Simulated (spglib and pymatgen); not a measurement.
# CaMn₃P₃O₁₃ in P2₁/m

```cif
data_Ca2Mn6O26P6
_chemical_formula_sum 'Ca2 Mn6 P6 O26'
_space_group_name_H-M_alt 'P21/m'
_space_group_IT_number 11
_space_group_name_Hall '-P 2yb'
_cell_length_a 7.77864
_cell_length_b 6.26460
_cell_length_c 10.37630
_cell_angle_alpha 90.000
_cell_angle_beta 99.451
_cell_angle_gamma 90.000
loop_
_space_group_symop_operation_xyz
  'x, y, z'
  '-x, -y, -z'
  '-x, y+1/2, -z'
  'x, -y+1/2, z'
loop_
_atom_site_label
_atom_site_type_symbol
_atom_site_symmetry_multiplicity
_atom_site_Wyckoff_symbol
_atom_site_fract_x
_atom_site_fract_y
_atom_site_fract_z
_atom_site_occupancy
Ca1 Ca 2 e 0.65510 0.25000 0.19280 1
Mn1 Mn 2 e 0.34870 0.75000 0.20600 1
Mn2 Mn 2 e 0.22880 0.25000 0.56480 1
Mn3 Mn 2 a 0.00000 0.00000 0.00000 1
P1 P 2 e 0.21040 0.75000 0.48490 1
P2 P 2 e 0.25770 0.25000 0.24010 1
P3 P 2 e 0.31620 0.25000 0.88570 1
O1 O 2 e 0.36000 0.25000 0.74290 1
O2 O 4 f 0.74990 0.05920 0.41580 1
O3 O 2 e 0.21160 0.25000 0.37630 1
O4 O 4 f 0.21160 0.04500 0.90310 1
O5 O 2 e 0.34870 0.75000 0.39370 1
O6 O 2 e 0.11760 0.75000 0.08640 1
O7 O 2 e 0.02650 0.75000 0.40970 1
O8 O 4 f 0.37590 0.05870 0.21320 1
O9 O 2 e 0.49820 0.75000 0.03440 1
O10 O 2 e 0.08870 0.25000 0.13790 1
```

Problem. How many optical modes are there at Γ, of which symmetry, and which show in IR and Raman spectra?

Solution. Point group 2/m, 40 atoms in the primitive cell, 120 modes. Γ = 35Ag + 22Bg + 25Au + 38Bu. Acoustic: Au + 2Bu. IR active: 24Au + 36Bu. Raman active: 35Ag + 22Bg. Silent: none. (Labels as in phonopy's character tables, standard setting.)

Structure: Materials Project mp-1047886, relaxed with DFT. By spglib and pymatgen, symprec 0.01 Å.
